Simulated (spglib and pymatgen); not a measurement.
Space group I4/mmm (No. 139); a = 3.904 Å, b = 3.904 Å, c = 8.527 Å, α = 90.00°, β = 90.00°, γ = 90.00°

```
atom  site  symmetry       x       y       z
----  ----  --------  ------  ------  ------
Ti      4d      -4m2  0.0000  0.5000  0.2500
Ti      2b     4/mmm  0.0000  0.0000  0.5000
Ga      2a     4/mmm  0.0000  0.0000  0.0000
```

All Ga atoms are moved by 0.15 Å along [010], the rest is kept.

Give the symmetry of the changed crystal and its independent sites.

Orthorhombic, point group mm2 (order 4, from 16), Pearson symbol oI8. Sites in one of the equivalent settings:

Space group Imm2 (No. 44); a = c = 3.904 Å, b = 8.527 Å, α = β = γ = 90.00°

| atom | site | symmetry | x | y | z |
|---|---|---|---|---|---|
| Ti | 4d | m.. | 0.0000 | 0.2500 | 0.5000 |
| Ti | 2b | mm2 | 0.0000 | 0.5000 | 0.0000 |
| Ga | 2a | mm2 | 0.0000 | 0.0000 | 0.0384 |

Coordinates from mp-972069 of the Materials Project (computed, not measured). Worked out with spglib and pymatgen to 0.01 Å.
